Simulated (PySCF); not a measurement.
Gas-phase reaction: In(CH3)3.NH3 → InH + 2 H + C2H4 + CH3NH2

Computed with PySCF and rigid-rotor harmonic-oscillator thermochemistry at 1 bar. † marks an energy on the PBE0/def2-TZVP geometry and frequencies; other levels use their own. MP2 freezes the core. Open shells (unrestricted): H (multiplicity 2); the rest are closed-shell singlets. B3LYP is the form with VWN-RPA correlation. In: scalar-relativistic def2 core potential, no spin-orbit coupling. Adducts (In(CH3)3.NH3) have no counterpoise correction, and HF, PBE, BLYP, B3LYP and PBE0 lack dispersion. In(CH3)3.NH3, InH: computed as isolated molecules; such fragments, hydroxides, amides, oligomers or adducts are transient or little studied in the gas. MP2 isn't extrapolated to the basis-set limit; its ΔH°(298 K) is 672.2 kJ in def2-SVP and 708.6 kJ in def2-TZVPP. The harmonic model lacks anharmonicity and excited electronic states, which grow with temperature; levels with a mode under 35 cm⁻¹ are left out. Internal rotation in CH3NH2 is treated as a harmonic vibration of one conformer, which makes the entropy rough. Soft modes under 120 cm⁻¹ make the harmonic entropy rough for In(CH3)3.NH3.

```tsv
level	ΔE electronic, kJ	ΔH°(298 K), kJ	ΔS°(298 K), J/K	ΔG°(1800 K), kJ
B3LYP/def2-TZVP†	692	637	439	-124
HF/def2-TZVP†	565	509	439	-251
M06-2X/def2-TZVP†	755	699	439	-61
MP2/def2-SVP†	728	672	439	-88
PBE0/def2-TZVP	728	673	439	-88
ωB97M-V/def2-TZVP†	756	700	439	-61
```
ΔH° is lowest at HF/def2-TZVP† and highest at ωB97M-V/def2-TZVP†. No reference value is set beside these.
